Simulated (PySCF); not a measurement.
Gas-phase reaction: 6 InHCl₂ + N₂ = 2 InCl₃.NH₃ + 4 InCl + Cl₂

Computed with PySCF and rigid-rotor harmonic-oscillator thermochemistry at 1 bar. † marks an energy on the PBE0/def2-TZVP geometry and frequencies. MP2 freezes the core. All species are closed-shell singlets. B3LYP is the form with VWN-RPA correlation. In: scalar-relativistic def2 core potential, no spin-orbit coupling. Adducts (InCl₃.NH₃) have no counterpoise correction, and HF, PBE, BLYP, B3LYP and PBE0 lack dispersion. InHCl₂, InCl₃.NH₃: computed as isolated molecules; such fragments, hydroxides, amides, oligomers or adducts are transient or little studied in the gas. MP2 isn't extrapolated to the basis-set limit; its ΔH°(298 K) is -80.5 kJ in def2-SVP and -193.8 kJ in def2-TZVPP. The harmonic model lacks anharmonicity and excited electronic states, which grow with temperature; levels with a mode under 35 cm⁻¹ are left out. Soft modes under 120 cm⁻¹ make the harmonic entropy rough for InHCl₂, InCl₃.NH₃.

ΔH° and ΔS° at 298 K: B3LYP/def2-TZVP† -233 kJ, -39 J/K; HF/def2-TZVP† -74 kJ, -39 J/K; MP2/def2-SVP† -81 kJ, -39 J/K.

**Question.** With the heat capacities included, give log10 K (1 bar) at 500, 1000, 1200, 1600, 1800 K from B3LYP/def2-TZVP†, HF/def2-TZVP†, MP2/def2-SVP†.

**Answer.** 
| T (K) | B3LYP/def2-TZVP† | HF/def2-TZVP† | MP2/def2-SVP† |
|---|---|---|---|
| 500 | 22.2 | 5.6 | 6.3 |
| 1000 | 9.8 | 1.4 | 1.8 |
| 1200 | 7.6 | 0.7 | 1.0 |
| 1600 | 4.9 | -0.3 | -0.1 |
| 1800 | 4.0 | -0.6 | -0.4 |
